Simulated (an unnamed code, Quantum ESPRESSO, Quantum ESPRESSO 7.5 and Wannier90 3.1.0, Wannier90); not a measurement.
# Ballistic channels from Wannier functions: straight chain of alternating Au and S, spacing 2.30 Å

Aim: a Wannier model and the conductance steps that follow from it, for this wire: straight chain of alternating Au and S, spacing 2.30 Å.

Main program and level: Quantum ESPRESSO 7.5 and Wannier90 3.1.0; plane-wave DFT, PBE, GBRV ultrasoft pseudopotentials (cross-check by the unnamed code with PAW datasets).

### 1. The structure

The cell holds 2 atoms: 1 Au and 1 S. Its edges and angles: a = 8.000 Å, b = 8.000 Å, c = 4.593 Å, α = 90.0°, β = 90.0°, γ = 90.0°. Vacuum lies along a and b. The structure's axis is c.

This run has no spin polarisation although its electron count is odd. A spin-polarised state was not tried and may lie lower.

### 2. SCF with pw.x

scf.in reads:

```
&control
  prefix = 'scf'
  outdir = './out'
  pseudo_dir = './pseudo'
  calculation = 'scf'
  tprnfor = .true.
/
&system
  ibrav = 0
  nat = 2
  ntyp = 2
  ecutwfc = 34
  ecutrho = 170
  occupations = 'smearing'
  smearing = 'mv'
  degauss = 0.005
/
&electrons
  conv_thr = 1e-07
  mixing_beta = 0.4
  electron_maxstep = 120
  mixing_mode = 'local-TF'
/
ATOMIC_SPECIES
  Au  196.9666  au_pbe_v1.uspp.F.UPF
  S   32.0600  s_pbe_v1.4.uspp.F.UPF
CELL_PARAMETERS angstrom
  8.00000000000000 0.00000000000000 0.00000000000000
  0.00000000000000 8.00000000000000 0.00000000000000
  0.00000000000000 0.00000000000000 4.59280000000000
ATOMIC_POSITIONS crystal
  Au  0.000000000000 0.000000000000 0.000000000000
  S   0.000000000000 0.000000000000 0.500000000000
K_POINTS automatic
  1 1 16 0 0 0
```

On the command line:

```sh
$ OMP_NUM_THREADS=1 mpirun -n 2 pw.x -nk 1 -in scf.in > scf.out
```

The log of the run:

```text
Program PWSCF v.7.5 starts
[citation notice left out]

     Parallel version (MPI & OpenMP), running on       2 processor cores
     Number of MPI processes:                 2
     Threads/MPI process:                     1

     MPI processes distributed on     1 nodes
[...]
Current dimensions of program PWSCF are:
     Max number of different atomic species (ntypx) = 10
     Max number of k-points (npk) =  40000
     Max angular momentum in pseudopotentials (lmaxx) =  4
     Message from routine setup:
     using ibrav=0 with symmetry is DISCOURAGED, use correct ibrav instead

     R & G space division:  proc/nbgrp/npool/nimage =       2
     Subspace diagonalization in iterative solution of the eigenvalue problem:
     a serial algorithm will be used

     Parallelization info
     --------------------
     sticks:   dense  smooth     PW     G-vecs:    dense   smooth      PW
     Min        1546    1234    348                37132    26534    3992
     Max        1547    1235    349                37133    26535    3993
     Sum        3093    2469    697                74265    53069    7985

     Using Slab Decomposition

     bravais-lattice index     =            0
     lattice parameter (alat)  =      15.1178  a.u.
     unit-cell volume          =    1983.6000 (a.u.)^3
     number of atoms/cell      =            2
     number of atomic types    =            2
     number of electrons       =        17.00
     number of Kohn-Sham states=           13
     kinetic-energy cutoff     =      34.0000  Ry
     charge density cutoff     =     170.0000  Ry
     scf convergence threshold =      1.0E-07
     mixing beta               =       0.4000
     number of iterations used =            8  local-TF  mixing
     Exchange-correlation=  SLA  PW   PBX  PBC
                           (   1   4   3   4   0   0   0)

     celldm(1)=  15.117809  celldm(2)=   0.000000  celldm(3)=   0.000000
     celldm(4)=   0.000000  celldm(5)=   0.000000  celldm(6)=   0.000000

     crystal axes: (cart. coord. in units of alat)
               a(1) = (   1.000000   0.000000   0.000000 )
               a(2) = (   0.000000   1.000000   0.000000 )
               a(3) = (   0.000000   0.000000   0.574100 )

     reciprocal axes: (cart. coord. in units 2 pi/alat)
               b(1) = (  1.000000  0.000000  0.000000 )
               b(2) = (  0.000000  1.000000  0.000000 )
               b(3) = (  0.000000  0.000000  1.741857 )

     PseudoPot. # 1 for Au read from file:
     ./pseudo/au_pbe_v1.uspp.F.UPF
     Pseudo is Ultrasoft + core correction, Zval = 11.0
     Generated by new atomic code, or converted to UPF format
     Using radial grid of  985 points,  7 beta functions with:
                l(1) =   0
                l(2) =   0
                l(3) =   1
                l(4) =   1
                l(5) =   2
                l(6) =   2
                l(7) =   3
     Q(r) pseudized with  6 coefficients,  rinner =    1.900   1.900   1.900
                                                       1.900   1.900   1.900
                                                       1.900

     PseudoPot. # 2 for S  read from file:
     ./pseudo/s_pbe_v1.4.uspp.F.UPF
     Pseudo is Ultrasoft + core correction, Zval =  6.0
     Generated by new atomic code, or converted to UPF format
     Using radial grid of  907 points,  6 beta functions with:
                l(1) =   0
                l(2) =   0
                l(3) =   1
                l(4) =   1
                l(5) =   2
                l(6) =   2
     Q(r) pseudized with  8 coefficients,  rinner =    1.300   1.300   1.300
                                                       1.300   1.300

     atomic species   valence    mass     pseudopotential
     Au               11.00   196.96660     Au( 1.00)
     S                 6.00    32.06000     S ( 1.00)

     16 Sym. Ops., with inversion, found

   Cartesian axes

     site n.     atom                  positions (alat units)
         1        Au     tau(   1) = (   0.0000000   0.0000000   0.0000000  )
         2        S      tau(   2) = (   0.0000000   0.0000000   0.2870500  )

     number of k points=     9  Marzari-Vanderbilt smearing, width (Ry)=  0.0050
                       cart. coord. in units 2pi/alat
        k(    1) = (   0.0000000   0.0000000   0.0000000), wk =   0.1250000
        k(    2) = (   0.0000000   0.0000000   0.1088661), wk =   0.2500000
        k(    3) = (   0.0000000   0.0000000   0.2177321), wk =   0.2500000
        k(    4) = (   0.0000000   0.0000000   0.3265982), wk =   0.2500000
        k(    5) = (   0.0000000   0.0000000   0.4354642), wk =   0.2500000
        k(    6) = (   0.0000000   0.0000000   0.5443303), wk =   0.2500000
        k(    7) = (   0.0000000   0.0000000   0.6531963), wk =   0.2500000
        k(    8) = (   0.0000000   0.0000000   0.7620624), wk =   0.2500000
        k(    9) = (   0.0000000   0.0000000  -0.8709284), wk =   0.1250000

     Dense  grid:    74265 G-vectors     FFT dimensions: (  64,  64,  40)

     Smooth grid:    53069 G-vectors     FFT dimensions: (  60,  60,  36)

     Estimated max dynamical RAM per process >     235.09 MB

     Estimated total dynamical RAM >     470.17 MB

     Check: negative core charge=   -0.000001

     Initial potential from superposition of free atoms

     starting charge      16.9998, renormalised to      17.0000

     negative rho (up, down):  2.761E-05 0.000E+00
     Starting wfcs are   13 randomized atomic wfcs

     total cpu time spent up to now is        0.8 secs

     per-process dynamical memory:    37.1 Mb

     Self-consistent Calculation

     iteration #  1     ecut=    34.00 Ry     beta= 0.40
     Davidson diagonalization with overlap
     ethr =  1.00E-02,  avg # of iterations =  4.7

     negative rho (up, down):  6.414E-04 0.000E+00

     total cpu time spent up to now is        2.2 secs

     total energy              =    -138.97996270 Ry
     estimated scf accuracy    <       0.29370187 Ry

     iteration #  2     ecut=    34.00 Ry     beta= 0.40
[...]
negative rho (up, down):  2.469E-03 0.000E+00

[...]
total energy              =    -138.97279349 Ry
     estimated scf accuracy    <       0.06904360 Ry

     iteration #  3     ecut=    34.00 Ry     beta= 0.40
[...]
negative rho (up, down):  2.052E-03 0.000E+00

[...]
total energy              =    -138.98443856 Ry
     estimated scf accuracy    <       0.00208825 Ry

     iteration #  4     ecut=    34.00 Ry     beta= 0.40
[...]
negative rho (up, down):  1.383E-03 0.000E+00

[...]
total energy              =    -138.98450277 Ry
     estimated scf accuracy    <       0.00044934 Ry

     iteration #  5     ecut=    34.00 Ry     beta= 0.40
[...]
negative rho (up, down):  6.408E-04 0.000E+00

[...]
total energy              =    -138.98451455 Ry
     estimated scf accuracy    <       0.00005570 Ry

     iteration #  6     ecut=    34.00 Ry     beta= 0.40
[...]
negative rho (up, down):  3.105E-04 0.000E+00

[...]
total energy              =    -138.98452322 Ry
     estimated scf accuracy    <       0.00001177 Ry

     iteration #  7     ecut=    34.00 Ry     beta= 0.40
[...]
negative rho (up, down):  1.244E-04 0.000E+00

[...]
total energy              =    -138.98452638 Ry
     estimated scf accuracy    <       0.00000261 Ry

     iteration #  8     ecut=    34.00 Ry     beta= 0.40
[...]
negative rho (up, down):  7.603E-05 0.000E+00

[...]
total energy              =    -138.98452619 Ry
     estimated scf accuracy    <       0.00000130 Ry

     iteration #  9     ecut=    34.00 Ry     beta= 0.40
[...]
negative rho (up, down):  8.535E-05 0.000E+00

[...]
total energy              =    -138.98452673 Ry
     estimated scf accuracy    <       0.00000054 Ry

     iteration # 10     ecut=    34.00 Ry     beta= 0.40
[...]
negative rho (up, down):  8.595E-05 0.000E+00

[...]
End of self-consistent calculation

          k = 0.0000 0.0000 0.0000 (  6581 PWs)   bands (ev):

   -16.5949  -7.4377  -7.4377  -6.8821  -6.6821  -6.6141  -6.6134  -5.4540
    -5.4540  -2.8387   1.2525   2.0823   2.0823

          k = 0.0000 0.0000 0.1089 (  6648 PWs)   bands (ev):

   -16.5692  -7.4816  -7.4816  -7.3890  -6.6135  -6.6128  -6.3519  -5.3795
    -5.3795  -2.5993   1.2791   2.0623   2.0623

          k = 0.0000 0.0000 0.2177 (  6636 PWs)   bands (ev):

   -16.4938  -8.0838  -7.5934  -7.5934  -6.6118  -6.6112  -6.1105  -5.1778
    -5.1778  -1.9590   1.3603   1.9943   1.9943

          k = 0.0000 0.0000 0.3266 (  6608 PWs)   bands (ev):

   -16.3742  -8.8017  -7.7352  -7.7352  -6.6093  -6.6087  -5.9774  -4.8932
    -4.8932  -1.0697   1.5017   1.8592   1.8592

          k = 0.0000 0.0000 0.4355 (  6628 PWs)   bands (ev):

   -16.2209  -9.4814  -7.8765  -7.8765  -6.6064  -6.6058  -5.9010  -4.5682
    -4.5682  -0.0656   1.6474   1.6474   1.7216

          k = 0.0000 0.0000 0.5443 (  6640 PWs)   bands (ev):

   -16.0509 -10.0783  -7.9988  -7.9988  -6.6034  -6.6028  -5.8542  -4.2411
    -4.2411   0.9049   1.3806   1.3806   2.0811

[...]
the Fermi energy is    -3.9433 ev

!    total energy              =    -138.98452679 Ry
     estimated scf accuracy    <       0.00000001 Ry
     smearing contrib. (-TS)   =      -0.00041024 Ry
     internal energy E=F+TS    =    -138.98411655 Ry

     The total energy is F=E-TS. E is the sum of the following terms:
     one-electron contribution =    -119.61771677 Ry
     hartree contribution      =      66.89936506 Ry
     xc contribution           =     -70.39436673 Ry
     ewald contribution        =     -15.87139812 Ry

     convergence has been achieved in  10 iterations

     negative rho (up, down):  8.595E-05 0.000E+00

     Forces acting on atoms (cartesian axes, Ry/au):

     atom    1 type  1   force =     0.00000000    0.00000000    0.00000000
     atom    2 type  2   force =     0.00000000    0.00000000    0.00000000

     Total force =     0.000000     Total SCF correction =     0.000000

[...]
=------------------------------------------------------------------------------=
   JOB DONE.
=------------------------------------------------------------------------------=
```

Run time: 15 s. Hardware: 2 MPI ranks of Arm Neoverse V2, shared host; peak memory 0.53 GiB; 29 s of CPU time.

Numbers from this step:

| Item | Value |
| --- | --- |
| free energy | -1890.9808 eV |
| Fermi energy | -3.943 eV |

The program's own clock; routines nest. Time by routine:

```csv
routine,wall time (s),calls
PWSCF,14.25,1
electrons,12.98,1
c_bands,4.21,10
sum_band,4.13,10
cegterg,3.9,90
newd,3.43,11
h_psi,3.31,347
fftw,3.15,7216
vloc_psi,2.91,347
mix_rho,1.29,10
ffts,0.71,1128
init_run,0.69,1
forces,0.42,1
calbec,0.3,473
```

The run needed 10 iterations to bring the estimated error under 1e-07 Ry.

### 3. Full uniform mesh without symmetry

Wannier90 needs the states on a whole uniform mesh, listed point by point, without symmetry.

nscf.in is the input of step 2 with these lines changed:

```diff
@@ -1,7 +1,6 @@
 &control
-  prefix = 'scf'
+  prefix = 'nscf'
   outdir = './out'
   pseudo_dir = './pseudo'
-  calculation = 'scf'
-  tprnfor = .true.
+  calculation = 'nscf'
 /
@@ -16,5 +15,8 @@
   degauss = 0.005
+  nosym = .true.
+  noinv = .true.
+  nbnd = 24
 /
 &electrons
-  conv_thr = 1e-07
+  conv_thr = 1e-09
   mixing_beta = 0.4
@@ -22,2 +24,3 @@
   mixing_mode = 'local-TF'
+  diago_full_acc = .true.
 /
@@ -33,3 +36,11 @@
   S   0.000000000000 0.000000000000 0.500000000000
-K_POINTS automatic
-  1 1 16 0 0 0
+K_POINTS crystal
+8
+  0.0000000000 0.0000000000 0.0000000000 0.125
+  0.0000000000 0.0000000000 0.1250000000 0.125
+  0.0000000000 0.0000000000 0.2500000000 0.125
+  0.0000000000 0.0000000000 0.3750000000 0.125
+  0.0000000000 0.0000000000 0.5000000000 0.125
+  0.0000000000 0.0000000000 0.6250000000 0.125
+  0.0000000000 0.0000000000 0.7500000000 0.125
+  0.0000000000 0.0000000000 0.8750000000 0.125
```

On the command line:

```sh
$ cp -r out/scf.save out/nscf.save
$ cp out/scf.xml out/nscf.xml
$ OMP_NUM_THREADS=1 mpirun -n 2 pw.x -nk 1 -in nscf.in > nscf.out
```

The log of the run:

```text
[banner, memory and clock lines left out]
Program PWSCF v.7.5 starts
[citation notice left out]

[...]
bravais-lattice index     =            0
     lattice parameter (alat)  =      15.1178  a.u.
     unit-cell volume          =    1983.6000 (a.u.)^3
     number of atoms/cell      =            2
     number of atomic types    =            2
     number of electrons       =        17.00
     number of Kohn-Sham states=           24
     kinetic-energy cutoff     =      34.0000  Ry
     charge density cutoff     =     170.0000  Ry
     Exchange-correlation=  SLA  PW   PBX  PBC
                           (   1   4   3   4   0   0   0)

[...]
PseudoPot. # 1 for Au read from file:
     ./pseudo/au_pbe_v1.uspp.F.UPF
     Pseudo is Ultrasoft + core correction, Zval = 11.0
     Generated by new atomic code, or converted to UPF format
     Using radial grid of  985 points,  7 beta functions with:
                l(1) =   0
                l(2) =   0
                l(3) =   1
                l(4) =   1
                l(5) =   2
                l(6) =   2
                l(7) =   3
     Q(r) pseudized with  6 coefficients,  rinner =    1.900   1.900   1.900
                                                       1.900   1.900   1.900
                                                       1.900

     PseudoPot. # 2 for S  read from file:
     ./pseudo/s_pbe_v1.4.uspp.F.UPF
     Pseudo is Ultrasoft + core correction, Zval =  6.0
     Generated by new atomic code, or converted to UPF format
     Using radial grid of  907 points,  6 beta functions with:
                l(1) =   0
                l(2) =   0
                l(3) =   1
                l(4) =   1
                l(5) =   2
                l(6) =   2
     Q(r) pseudized with  8 coefficients,  rinner =    1.300   1.300   1.300
                                                       1.300   1.300

     atomic species   valence    mass     pseudopotential
     Au               11.00   196.96660     Au( 1.00)
     S                 6.00    32.06000     S ( 1.00)

     No symmetry found

[...]
number of k points=     8  Marzari-Vanderbilt smearing, width (Ry)=  0.0050
[...]
Dense  grid:    74265 G-vectors     FFT dimensions: (  64,  64,  40)

     Smooth grid:    53069 G-vectors     FFT dimensions: (  60,  60,  36)

     Check: negative core charge=   -0.000001

     The potential is recalculated from file :
     ./out/nscf.save/charge-density

     negative rho (up, down):  8.595E-05 0.000E+00
     Starting wfcs are   13 randomized atomic wfcs +   11 random wfcs

     Band Structure Calculation
     Davidson diagonalization with overlap
     c_bands:  1 eigenvalues not converged
     c_bands:  1 eigenvalues not converged

     ethr =  5.88E-12,  avg # of iterations = 83.8

     End of band structure calculation

          k = 0.0000 0.0000 0.0000 (  6581 PWs)   bands (ev):

   -16.5947  -7.4382  -7.4382  -6.8826  -6.6820  -6.6146  -6.6139  -5.4538
    -5.4538  -2.8387   1.2530   2.0824   2.0824   2.5940   3.9943   4.4541
     4.6640   4.6640   7.0210   7.0904   7.2319   7.3572   7.3572   7.3611

          k = 0.0000 0.0000 0.2177 (  6636 PWs)   bands (ev):

   -16.4936  -8.0839  -7.5939  -7.5939  -6.6123  -6.6117  -6.1107  -5.1776
    -5.1776  -1.9590   1.3607   1.9944   1.9944   2.6964   4.0793   4.5052
     4.5790   4.5790   6.0215   6.5414   6.5414   6.9536   7.5217   8.2829

[...]
the Fermi energy is    -3.9433 ev
     (compare with:    -3.9433 eV, computed in scf)

[...]
```

Wall time 14 s (2 MPI ranks); peak memory 0.24 GiB.

The program's own clock; routines nest. Time by routine:

```csv
routine,wall time (s),calls
PWSCF,13.12,1
electrons,12.43,1
c_bands,12.43,1
cegterg,12.14,36
h_psi,8.69,714
vloc_psi,7.71,714
fftw,7,15400
init_run,0.51,1
h_psi:calbec,0.49,714
calbec,0.49,714
add_vuspsi,0.46,714
s_psi,0.44,714
cdiaghg,0.35,678
newd,0.32,1
```

(Continued in part 2 of 5.)

[Logs are printed without paths, hosts, clocks, repeated set-up lines and the standing remarks that a program may print on its own settings, such as how far it seeks lower states.]

[Hosts, paths, dates, database ids (printed as entryN), source tags and the programs' standing remarks are cut or masked in the printed files.]

[Maps of the electrostatic potential energy from the unnamed code leave out the sawtooth potential of an applied field or a dipole correction, so their vacuum need not be flat; planar profiles and work functions include it.]
